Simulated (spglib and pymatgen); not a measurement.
```
CELL_PARAMETERS angstrom
     -2.08761     2.68567     4.14679
      2.08761    -2.68567     4.14679
      2.08761     2.68567    -4.14679
ATOMIC_POSITIONS crystal
  Tb 0.70279 0.20279 0.50000
  Tb 0.29721 0.79721 0.50000
  Al 0.00000 0.00000 0.00000
  Ni 0.26631 0.50000 0.76631
  Ni 0.73369 0.50000 0.23369
```

Give the reciprocal lattice vectors (with 2π) and the volume of the Brillouin zone.

rows in 1/Å:
```
0.0000  1.1698  0.7576
1.5049  0.0000  0.7576
1.5049  1.1698  0.0000
```

Zone volume 2.667 Å⁻³.

Reduce the Γ-centred 7×7×7 Monkhorst–Pack mesh by symmetry and time reversal: how many points are left?

64 of 343.

Structure: Materials Project mp-1069297, relaxed with DFT. (spglib and pymatgen; tolerance 0.01 Å.)
